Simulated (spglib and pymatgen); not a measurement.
Simulated powder pattern, Cu Kα1, λ = 1.54056 Å (kinematic, ideal powder, no thermal factors, no anomalous dispersion; the 14 strongest lines at most, above 1 %, up to 2θ = 90°):

```json
[
 {"2θ (°)": "11.94", "I/Imax (%)": "100"},
 {"2θ (°)": "17.02", "I/Imax (%)": "58"},
 {"2θ (°)": "17.14", "I/Imax (%)": "62"},
 {"2θ (°)": "24.01", "I/Imax (%)": "33"},
 {"2θ (°)": "27.08", "I/Imax (%)": "61"},
 {"2θ (°)": "27.24", "I/Imax (%)": "86"},
 {"2θ (°)": "27.40", "I/Imax (%)": "47"},
 {"2θ (°)": "33.28", "I/Imax (%)": "32"},
 {"2θ (°)": "33.52", "I/Imax (%)": "38"},
 {"2θ (°)": "33.62", "I/Imax (%)": "43"},
 {"2θ (°)": "34.03", "I/Imax (%)": "33"},
 {"2θ (°)": "34.24", "I/Imax (%)": "34"},
 {"2θ (°)": "34.54", "I/Imax (%)": "30"},
 {"2θ (°)": "34.55", "I/Imax (%)": "31"}
]
```

Task: Pick the candidate that matches the pattern.
A) K3MnCrO8, R3m, hexagonal axes (No. 160), a = b = 5.8835 Å, c = 21.5588 Å, α = β = 90.00°, γ = 120.00°
B) K2SnH6O6, R-3, hexagonal axes (No. 148), a = b = 6.6802 Å, c = 12.6936 Å, α = β = 90.00°, γ = 120.00°
C) MnSn(BO3)2, R-3, hexagonal axes (No. 148), a = b = 4.8334 Å, c = 15.5655 Å, α = β = 90.00°, γ = 120.00°
D) KMnSn3O8, P1 (No. 1), a = 3.2001 Å, b = 7.4121 Å, c = 7.5268 Å, α = 87.58°, β = 79.73°, γ = 78.59°

Result: D, KMnSn3O8, P1 (No. 1), a = 3.2001 Å, b = 7.4121 Å, c = 7.5268 Å, α = 87.58°, β = 79.73°, γ = 78.59°

Other candidates: K3MnCrO8, DFT-relaxed, Materials Project mp-757140; K2SnH6O6, DFT-relaxed, Materials Project mp-510002; MnSn(BO3)2, DFT-relaxed, Materials Project mp-22213.

Coordinates from mp-1298569 of the Materials Project (computed, not measured). (spglib and pymatgen; tolerance 0.01 Å.)
